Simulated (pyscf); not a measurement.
PySCF, gas phase, ωB97X-D3(BJ)/def2-SVP geometries. MP2 and CC: frozen core, UHF for open shells. ΔMP2 is the change of the MP2 total energy from the triple- to the quadruple-zeta basis.

### Question
What are the homolytic bond dissociation enthalpies (298 K) of HO–Al(Cl)–Cl at CCSD(T)/def2-TZVPP + ΔMP2(QZVPP), weakest first?

### Answer
Al–Cl to [HO–Al–Cl]• + Cl•: 5.09 eV; H–O to •O–Al(Cl)–Cl + H•: 5.36 eV; Al–O to OH• + [Cl–Al–Cl]•: 5.54 eV. Ring and multiple bonds, and those that leave no two simple radicals, are not listed. The radicals are drawn with the spin at the cut bond; how far it spreads was not checked. Other isomers of •O–Al(Cl)–Cl, [HO–Al–Cl]• were not searched in full and may lie lower. The CCSD(T) − MP2 part came from the unnamed code, without density fitting, on the same reference. Left out: the spin-orbit lowering of Cl, OH.
